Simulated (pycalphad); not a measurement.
Computed with pycalphad from the COST 507 light-alloy database (1999), at 1 atm. These are 1990s assessments: newer ones move some temperatures and phases. Phase fractions are per mole of atoms. Diffusion is slow at the low end, where real alloys seldom reach equilibrium.

Q: Give the equilibrium state of Ti-56.1Ta (at.%) at 2600 K.

A: liquid, fraction 0.961, with 55.5 Ta at.%; bcc, fraction 0.039, with 71.6 Ta at.%.

Q: Give the equilibrium state of Ti-56.1Ta (at.%) at 800 K.

A: bcc, fraction 0.813, with 68.4 Ta at.%; hcp, fraction 0.187, with 2.8 Ta at.%.
